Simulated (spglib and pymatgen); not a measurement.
## Tm3PbC: one structure

```cif
data_CPbTm3
_chemical_formula_sum 'Tm3 Pb1 C1'
_space_group_name_H-M_alt 'Pm-3m'
_space_group_IT_number 221
_space_group_name_Hall '-P 4 2 3'
_cell_length_a 4.80484
_cell_length_b 4.80484
_cell_length_c 4.80484
_cell_angle_alpha 90.000
_cell_angle_beta 90.000
_cell_angle_gamma 90.000
loop_
_atom_site_label
_atom_site_type_symbol
_atom_site_symmetry_multiplicity
_atom_site_Wyckoff_symbol
_atom_site_fract_x
_atom_site_fract_y
_atom_site_fract_z
_atom_site_occupancy
Tm1 Tm 3 c 0.00000 0.50000 0.50000 1
Pb1 Pb 1 a 0.00000 0.00000 0.00000 1
C1 C 1 b 0.50000 0.50000 0.50000 1
```

Q: List the strongest reflections for Cu Kα radiation (λ = 1.54184 Å).

A: Simulated powder pattern, Cu Kα, λ = 1.54184 Å (kinematic, ideal powder, no thermal factors, no anomalous dispersion; the 30 strongest lines at most, above 1 %, up to 2θ = 90°):

```json
[
 {"2θ (°)": "26.23", "d (Å)": "3.398", "I/Imax (%)": "1.0", "hkl": "(110)"},
 {"2θ (°)": "32.27", "d (Å)": "2.774", "I/Imax (%)": "100", "hkl": "(111)"},
 {"2θ (°)": "37.43", "d (Å)": "2.402", "I/Imax (%)": "54", "hkl": "(200)"},
 {"2θ (°)": "53.98", "d (Å)": "1.699", "I/Imax (%)": "38", "hkl": "(220)"},
 {"2θ (°)": "64.30", "d (Å)": "1.449", "I/Imax (%)": "43", "hkl": "(311)"},
 {"2θ (°)": "67.53", "d (Å)": "1.387", "I/Imax (%)": "13", "hkl": "(222)"},
 {"2θ (°)": "79.85", "d (Å)": "1.201", "I/Imax (%)": "6.2", "hkl": "(400)"},
 {"2θ (°)": "88.75", "d (Å)": "1.102", "I/Imax (%)": "19", "hkl": "(331)"}
]
```

Structure: Materials Project mp-22542, relaxed with DFT. (spglib and pymatgen; tolerance 0.01 Å.)
